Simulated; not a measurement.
**How well the gap of K6S2BrF (antiperovskite-derived) (P4/mmm) can be computed**

Wanted: the gap of K6S2BrF (antiperovskite-derived) (P4/mmm) by functionals, hybrids and G0W0, carried to the basis limit, with what remains uncertain.

Calculated with an electronic-structure code; density functionals, hybrids, G0W0, plane waves, PAW.

Report form: the programs' logs are mostly left out.

**1. Set-up**

It takes space group P4/mmm (No. 123, tetragonal). The conventional cell has a = 6.100 Å, b = 6.100 Å, c = 12.199 Å, α = 90.00°, β = 90.00°, γ = 90.00°. Nearest to F lie 12 K at 4.31 Å. Br has 12 K at 4.31 Å nearest. Nearest to S lie 6 K at 3.05 Å. K has 2 S at 3.05 Å nearest. Nearest to K lie 2 S at 3.05 Å. Nearest to K lie 2 S at 3.05 Å. It derives from K3SF. Farther neighbours and most contacts between anions are not listed.

The start is a generated structure, not a measured one. The default PAW set here is soft_2. Its files were made with PBE.

**2. Relaxing the structure**

A relaxation at this level of theory: leftover forces would pass straight into the levels.

This step: DFT, PBEsol-D3(BJ), plane waves, PAW.

Input file input.yaml:

```yaml
crystal:
  lattice:
    - [6.0996405886, 0.0, 0.0]
    - [0.0, 6.0996405886, 0.0]
    - [0.0, 0.0, 12.1992811772]
  atoms:
    - { symbol: F, position: [0.0, 0.0, 0.0] }
    - { symbol: Br, position: [0.0, 0.0, 0.5] }
    - { symbol: S, position: [0.5, 0.5, 0.25] }
    - { symbol: S, position: [0.5, 0.5, 0.75] }
    - { symbol: K, position: [0.5, 0.5, 0.0] }
    - { symbol: K, position: [0.5, 0.5, 0.5] }
    - { symbol: K, position: [0.5, 0.0, 0.25] }
    - { symbol: K, position: [0.5, 0.0, 0.75] }
    - { symbol: K, position: [0.0, 0.5, 0.25] }
    - { symbol: K, position: [0.0, 0.5, 0.75] }
kpoints:
  mp_grid: { grid: [4, 4, 2] }
hamiltonian:
  xc: pbesol
  dispersion: d3bj
scf:
  occupations: { method: fermi_dirac, width: 0.02 }
relax:
  f_tol: 0.01
  max_steps: 100
  cell: {}
```

The run is started by

```
> dft run input.yaml --threads 4 --pin off --max-ram 17510MiB --backend cpu --events-out ev --progress --plain --runs-dir out
```

It took 22 s on 4 threads of Arm Neoverse V2, shared host; peak memory 0.99 GiB; 82 s of CPU time.

Step by step:

```
step  energy less that of the first step (eV)  largest force component (eV/Å)  pressure (GPa)  volume (Å³)
   1                                   0.0000                          0.0156           -1.63       453.88
   2                                  -0.2199                          0.0069           -1.17       429.45
   3                                  -0.3726                          0.0147            0.43       379.12
   4                                  -0.3842                          0.0293           -0.07       391.70
   5                                  -0.3848                          0.0399           -0.01       390.12
   6                                  -0.3852                          0.0012            0.00       389.86
  7*                                  -0.3795                          0.0013           -0.03       389.86
```

Relaxation steps marked * repeat the geometry before them on a plane-wave basis chosen anew for their cell, so energy and pressure can jump there.

Forces are held to the 16 operations that the run works with; a distortion that breaks them can't arise in this run.

```
conventional cell, symmetrised  before   after   change
                         a (Å)   6.100   5.797   -5.0 %
                         b (Å)   6.100   5.797   -5.0 %
                         c (Å)  12.199  11.599   -4.9 %
              volume (Å³/atom)   45.39   38.99  -14.1 %
```

The atoms that moved most (Å, as changes of fractional coordinates times the final cell):

```
atom     dx     dy      dz  length
  K8  0.000  0.000   0.039   0.039
 K10  0.000  0.000   0.039   0.039
  K7  0.000  0.000  -0.039   0.039
  K9  0.000  0.000  -0.039   0.039
```

**3. PBEsol bands**

Levels along a band path, at the cheap level, show where the edges lie and whether the meshes to come will hold them.

This step: DFT, PBEsol, plane waves, PAW.

Input file input.yaml:

```yaml
crystal:
  lattice:
    - [5.7974571385, 0.0, 0.0]
    - [0.0, 5.7974571385, 0.0]
    - [0.0, 0.0, 11.5994874173]
  atoms:
    - { symbol: F, position: [0.0, 0.0, 0.0] }
    - { symbol: Br, position: [0.0, 0.0, 0.5] }
    - { symbol: S, position: [0.5, 0.5, 0.249777502] }
    - { symbol: S, position: [0.5, 0.5, 0.750222498] }
    - { symbol: K, position: [0.5, 0.5, 0.0] }
    - { symbol: K, position: [0.5, 0.5, 0.5] }
    - { symbol: K, position: [0.5, 0.0, 0.246634273] }
    - { symbol: K, position: [0.5, 0.0, 0.753365727] }
    - { symbol: K, position: [0.0, 0.5, 0.246634273] }
    - { symbol: K, position: [0.0, 0.5, 0.753365727] }
kpoints:
  mp_grid: { grid: [4, 4, 2] }
  band_path:
    path:
      - [[0.0, 0.0, 0.0], [0.0, 0.5, 0.0], [0.5, 0.5, 0.0], [0.0, 0.0, 0.0], [0.0, 0.0, 0.5], [0.0, 0.5, 0.5], [0.5, 0.5, 0.5], [0.0, 0.0, 0.5]]
      - [[0.0, 0.5, 0.0], [0.0, 0.5, 0.5]]
      - [[0.5, 0.5, 0.0], [0.5, 0.5, 0.5]]
    npoints: 10
hamiltonian:
  xc: pbesol
scf:
  occupations: { method: fermi_dirac, width: 0.02 }
  n_extra_bands: 7
output:
  eigenvalues: true
  forces: true
  stress: true
  write_density: true
  write_potential: true
  elf: true
  volumetric_format: npy
```

The job ended after 11 s (4 threads; peak memory 1.3 GiB; 43 s of CPU time).

This step gave:

* pressure: 0.6688 GPa
* filled bands: 40
* gap: 1.818 eV
* valence top at: Γ
* conduction bottom at: Γ
* least direct gap: 1.818 eV

The gap is direct, at Γ.

The electronic bands at the labelled points (eV, zero at the top of the highest nominally filled band):

```
    point  band 37  band 38  band 39  band 40  band 41  band 42  band 43  band 44
        Γ    -0.10     0.00     0.00     0.00     1.82     3.28     3.56     4.12
  halfway    -0.48    -0.14    -0.05    -0.05     2.34     3.52     3.87     4.22
        X    -0.80    -0.18    -0.11    -0.10     3.28     3.52     3.90     4.63
  halfway    -0.82    -0.61    -0.49    -0.14     3.53     3.85     4.17     4.77
        M    -0.98    -0.80    -0.80    -0.18     3.90     4.55     4.58     4.58
  halfway    -0.53    -0.51    -0.45    -0.10     2.75     3.78     4.18     4.49
        Γ    -0.10     0.00     0.00     0.00     1.82     3.28     3.56     4.12
  halfway    -0.09    -0.09    -0.02    -0.02     1.96     2.85     3.87     4.17
        Z    -0.06    -0.06    -0.05    -0.05     2.25     2.43     3.98     4.23
  halfway    -0.46    -0.44    -0.10    -0.10     2.72     2.77     4.27     4.43
        R    -0.51    -0.48    -0.14    -0.14     3.44     3.62     3.63     4.17
  halfway    -0.58    -0.57    -0.55    -0.51     3.73     3.83     3.99     4.39
        A    -0.86    -0.86    -0.61    -0.61     4.10     4.24     4.56     4.56
  halfway    -0.52    -0.50    -0.50    -0.50     3.10     3.11     4.54     4.70
        Z    -0.06    -0.06    -0.05    -0.05     2.25     2.43     3.98     4.23
jump to X    -0.80    -0.18    -0.11    -0.10     3.28     3.52     3.90     4.63
  halfway    -0.72    -0.23    -0.17    -0.12     3.34     3.57     3.78     4.33
        R    -0.51    -0.48    -0.14    -0.14     3.44     3.62     3.63     4.17
jump to M    -0.98    -0.80    -0.80    -0.18     3.90     4.55     4.58     4.58
  halfway    -0.88    -0.82    -0.82    -0.31     3.97     4.46     4.57     4.57
        A    -0.86    -0.86    -0.61    -0.61     4.10     4.24     4.56     4.56
```

Valence density in the ac plane at fractional y = 0.000, with atoms of F and Br and K within 0.2 Å of it. It is the smooth field of the valence electrons, not physical close to the nuclei.

Ten steps, logarithmic in the rise over the least value, from '_' (0 e/Å³) to '@' (11 e/Å³), each cell a mean:
```
@@##--..__________________::++%%
==--..____________________..::==
..____________________________..
____________..----::..__________
__________::==******--..________
________..--**##%%##++::________
__________--++####**==..________
__________..--======::__________
....__________....____________..
----::..__________________..::--
++++==::..______________..--==++
--====--..______________::==++==
==++==::..______________::--++==
====--..________________..::--==
::::..____________________....::
____________..::::::..__________
__________::==****++--..________
__________--**######++::________
__________--**######==..________
__________..--++++==::__________
______________......____________
::..________________________....
**++::..__________________..--**
@@%%==..__________________::**@@
```
Columns run along a (5.8 Å), rows up along c (11.6 Å). Atoms in or near the plane, at fractional coordinates: F at (0.00, 0.00), Br at (0.00, 0.50), K at (0.50, 0.25), K at (0.50, 0.75).

Electrostatic potential energy in the ac plane at fractional y = 0.000, with atoms of F and Br and K within 0.2 Å of it. With pseudopotentials it is smooth inside the atoms' cores, unlike the true potential.

Ten even steps from '_' (-47 eV) to '@' (9 eV), each cell a mean:
```
::++@@@@@@@@@@@@@@@@@@@@@@@@%%--
%%@@@@@@@@@@@@@@@@@@@@@@@@@@@@@@
@@@@@@@@@@@@@@%%%%@@@@@@@@@@@@@@
@@@@@@@@@@%%%%####%%%%@@@@@@@@@@
@@@@@@@@%%%%**--::==##%%@@@@@@@@
@@@@@@@@%%##--____..++%%%%@@@@@@
@@@@@@@@%%##==..__::**%%@@@@@@@@
@@@@@@@@@@%%##****##%%%%@@@@@@@@
@@@@@@@@@@@@%%%%%%%%@@@@@@@@@@@@
%%%%@@@@@@@@@@@@@@@@@@@@@@@@@@%%
..--##@@@@@@@@@@@@@@@@@@@@%%**::
____==%%@@@@@@@@@@@@@@@@@@##..__
____++%%@@@@@@@@@@@@@@@@@@%%--__
==**%%@@@@@@@@@@@@@@@@@@@@@@##++
@@@@@@@@@@@@@@@@@@@@@@@@@@@@@@@@
@@@@@@@@@@@@%%%%%%%%%%@@@@@@@@@@
@@@@@@@@@@%%**==--++##%%@@@@@@@@
@@@@@@@@%%##--____..++%%%%@@@@@@
@@@@@@@@%%##==____..**%%@@@@@@@@
@@@@@@@@@@%%##++++**%%%%@@@@@@@@
@@@@@@@@@@@@%%%%%%%%%%@@@@@@@@@@
@@@@@@@@@@@@@@@@@@@@@@@@@@@@@@@@
**%%@@@@@@@@@@@@@@@@@@@@@@@@@@##
..--@@@@@@@@@@@@@@@@@@@@@@@@##::
```
Columns run along a (5.8 Å; values clipped at the 3rd and 97th percentile), rows up along c (11.6 Å). Atoms in or near the plane, at fractional coordinates: F at (0.00, 0.00), Br at (0.00, 0.50), K at (0.50, 0.25), K at (0.50, 0.75).

**4. PBEsol+SOC**

The many-body steps leave out spin-orbit coupling, so its effect is taken from a two-component run, with twice the bands.

This step: DFT, PBEsol with spin-orbit coupling, plane waves, PAW.

input.yaml, the sections that differ from step 3:

```yaml
kpoints:
  mp_grid: { grid: [4, 4, 2] }
  band_path:
    path:
      - [0.0, 0.0, 0.0]
      - [0.0, 0.5, 0.0]
      - [0.5, 0.5, 0.0]
      - [0.0, 0.0, 0.5]
      - [0.0, 0.5, 0.5]
      - [0.5, 0.5, 0.5]
    npoints: 1
scf:
  occupations: { method: fixed }
  n_extra_bands: 14
magnetization:
  noncollinear: true
  spin_orbit: true
# crystal, hamiltonian, output: as in step 3
```

Elapsed: 45 s, on 4 threads; peak memory 2.3 GiB; 2.9 min of CPU time.

Numbers from this step:

```
pressure             : 0.6695 GPa
gap                  : 1.796 eV
valence top at       : Γ
conduction bottom at : Γ
least direct gap     : 1.796 eV
```

The gap stands −0.02 eV against PBEsol.

**5. r2SCAN**

The meta-GGA depends on the orbitals through the kinetic-energy density, which usually opens the gap somewhat.

This step: DFT, r2SCAN, plane waves, PAW.

Changes to input.yaml since step 4:

```diff
@@ -28,9 +28,6 @@
 hamiltonian:
-  xc: pbesol
+  xc: r2scan
 scf:
   occupations: { method: fixed }
-  n_extra_bands: 14
-magnetization:
-  noncollinear: true
-  spin_orbit: true
+  n_extra_bands: 7
 output:
```

Run time: 11 s. Hardware: 4 threads; peak memory 1.6 GiB; 42 s of CPU time.

This step gave:

| Property | Result |
| --- | --- |
| pressure | 1.146 GPa |
| gap | 2.217 eV |
| valence top at | Γ |
| conduction bottom at | Γ |
| least direct gap | 2.217 eV |

The gap stands +0.40 eV against PBEsol.

**6. HSE06**

The screened hybrid is the usual rung above semilocal functionals: a quarter of exact exchange, cut off beyond a few ångström.

This step: DFT, HSE06, plane waves, PAW.

Changes to input.yaml since step 5:

```diff
@@ -28,3 +28,3 @@
 hamiltonian:
-  xc: r2scan
+  xc: hse06
 scf:
@@ -34,4 +34,2 @@
   eigenvalues: true
-  forces: true
-  stress: true
   write_density: true
```

Run time: 2.3 min. Hardware: 4 threads; peak memory 8.6 GiB; 8.5 min of CPU time.

This step gave:

| Item | Value |
| --- | --- |
| gap | 2.776 eV |
| valence top at | Γ |
| conduction bottom at | Γ |
| least direct gap | 2.776 eV |

The gap stands +0.96 eV against PBEsol.

**7. G0W0, 2×2×2 mesh, 223 empty bands, screening to 40 eV**

G0W0 replaces the xc potential by the self-energy, built once from these orbitals. Only a window of levels is corrected, while the sums run over the empty bands that the input names.

This step: G0W0 on PBEsol, plane waves, PAW.

Changes to input.yaml since step 6:

```diff
@@ -17,22 +17,12 @@
 kpoints:
-  mp_grid: { grid: [4, 4, 2] }
-  band_path:
-    path:
-      - [0.0, 0.0, 0.0]
-      - [0.0, 0.5, 0.0]
-      - [0.5, 0.5, 0.0]
-      - [0.0, 0.0, 0.5]
-      - [0.0, 0.5, 0.5]
-      - [0.5, 0.5, 0.5]
-    npoints: 1
+  mp_grid: { grid: [2, 2, 2] }
 hamiltonian:
-  xc: hse06
+  xc: pbesol
 scf:
   occupations: { method: fixed }
-  n_extra_bands: 7
-output:
-  eigenvalues: true
-  write_density: true
-  write_potential: true
-  elf: true
-  volumetric_format: npy
+gw:
+  n_empty_bands: 223
+  ecut_chi: 40
+  qp_bands: [v3, c3]
+  qp_kpoints: band_edges
+  screening: { model: contour_deformation }
```

Run time: 27 s. Hardware: 4 threads; peak memory 1.8 GiB.

This step gave:

| Property | Result |
| --- | --- |
| bands summed | 263 |
| RPA ε∞ on this mesh (eigenvalues) | 2.451, 2.723, 2.723 |
| plane waves in the screening matrix | 203 |
| G0W0 gap on the mesh | 3.272 eV |
| k of the valence top | 0, 0, 0 |
| k of the conduction bottom | 0, 0, 0 |
| starting gap on the mesh | 1.793 eV |
| least direct G0W0 gap on the computed points | 3.272 eV |

The gap on the mesh goes from 1.79 eV to 3.27 eV, a correction of +1.48 eV. Between the two edge states, bare exchange in place of the xc potential would open the gap by 6.55 eV, and correlation takes back 5.08 eV. The start differs from the 1.82 eV found before because the density comes from another mesh.

**8. G0W0, 2×2×2 mesh, 885 empty bands, screening to 100 eV**

Another rung: the empty bands reach about as high as the screening cutoff, so the two stay in balance.

Changes to input.yaml since step 7:

```diff
@@ -23,4 +23,4 @@
 gw:
-  n_empty_bands: 223
-  ecut_chi: 40
+  n_empty_bands: 885
+  ecut_chi: 100.0
   qp_bands: [v3, c3]
```

Run time: 4.7 min. Hardware: 4 threads; peak memory 7.8 GiB; 18 min of CPU time.

Numbers from this step:

```
bands summed                                 : 925
RPA ε∞ on this mesh (eigenvalues)            : 2.423, 2.688, 2.688
plane waves in the screening matrix          : 927
q-points in the mesh                         : 8
G0W0 gap on the mesh                         : 3.556 eV
k of the valence top                         : 0, 0, 0
k of the conduction bottom                   : 0, 0, 0
starting gap on the mesh                     : 1.793 eV
Z at the valence top                         : 0.7458
Z at the conduction bottom                   : 0.8254
least direct G0W0 gap on the computed points : 3.556 eV
```

Against the run with 2×2×2 mesh, 223 empty bands, screening to 40 eV, the gap moves by +0.28 eV.

Limits: finite bands, cutoff and mesh; no spin-orbit coupling; coarse k mesh. v1 is the top filled band, c1 the lowest empty one. The levels before and after the correction (eV, zero at the valence-band top of each column):

```
           conduction bottom  valence top
Kohn-Sham               1.79         0.00
     G0W0               3.56         0.00
```

```
             level  occupation  energy (eV)
Kohn-Sham     Γ v3           2       -0.004
Kohn-Sham  Γ v2-v1           2        0.000
Kohn-Sham     Γ c1           0        1.793
Kohn-Sham     Γ c2           0        3.259
Kohn-Sham     Γ c3           0        3.537
     G0W0     Γ v3           2        0.000
     G0W0  Γ v2-v1           2       -0.035
     G0W0     Γ c1           0        3.556
     G0W0     Γ c2           0        5.106
     G0W0     Γ c3           0        5.460
```

How the two edges are built up, in eV (the quasiparticle level is the starting level plus Σx plus Σc less Vxc):

```
      run               edge  start      Σx     Σc     Vxc     Z    QP
263 bands        valence top   1.62  -17.81   2.41  -14.50  0.76  0.72
263 bands  conduction bottom   3.42   -2.95  -2.67   -6.19  0.83  3.99
925 bands        valence top   1.62  -17.81   2.07  -14.50  0.75  0.38
925 bands  conduction bottom   3.42   -2.95  -2.72   -6.19  0.83  3.94
```

**9. The ladder**

Times are wall times on 4 threads of Arm Neoverse V2, shared host, good to a factor of about two. G0W0 rows are gaps on the mesh, lowered by the amount that the mesh misses the start's edges, a rough step that assumes the same correction there.

```
                        level  gap (eV)  least direct gap (eV)     time
                       PBEsol      1.82                   1.82     11 s
                   PBEsol+SOC      1.80                   1.80     45 s
                       r2SCAN      2.22                   2.22     11 s
                        HSE06      2.78                   2.78  2.3 min
G0W0@PBEsol (223 empty bands)      3.27                      -     27 s
G0W0@PBEsol (885 empty bands)      3.56                      -  4.7 min
```

**10. Adding up the best estimate**

```
                                                                   term      eV  running total (eV)
                                             G0W0 on the mesh, top rung   3.556               3.556
to the limit, by a line in one over the bands through the two top rungs  +0.113               3.669
                                         spin-orbit change, from PBEsol  −0.022               3.647
```

**11. Results**

| Property | Result |
| --- | --- |
| PBEsol gap | 1.82 eV, direct |
| HSE06 | 2.78 eV |
| G0W0, top rung on the mesh | 3.56 eV |
| best estimate, G0W0@PBEsol with spin-orbit change | 3.65 eV |
| GW settings of the top rung | 2×2×2 mesh, 885 empty bands, screening to 100 eV |
| known limits | one-shot GW, static lattice; one k mesh, untested; coarse k mesh |

The best estimate for G0W0@PBEsol is 3.65 eV, direct on the mesh, against 1.80 eV at the start (both with spin-orbit coupling). The limit rests on the two highest rungs, unchecked by another pair. Among the functionals HSE06 comes nearest: −0.89 eV from the estimate without its spin-orbit term (3.67 eV). All runs took 8.9 min, 58 % of it in G0W0. The 2×2×2 mesh is coarse for this cell (its supercell is 12 Å along the shortest edge). The RPA ε∞ on it, from the PBEsol start, is 2.42 and 2.69; such meshes misread the long-range screening, most where the gap is narrow.

[Paths, hosts, dates, memory and timing lines, banners, echoed tables and standing remarks are left out of the program output.]

[Logs are printed without paths, hosts, clocks, repeated set-up lines and the standing remarks that a program may print on its own settings, such as how far it seeks lower states.]

[Runs of the session that timed out or met a known fault of the program may be left out.]

[Cells called generated may have been cut or substituted from an entry of the Crystallography Open Database or the Materials Project.]

[Hosts, paths, dates, database ids (printed as entryN), source tags and the programs' standing remarks are cut or masked in the printed files.]
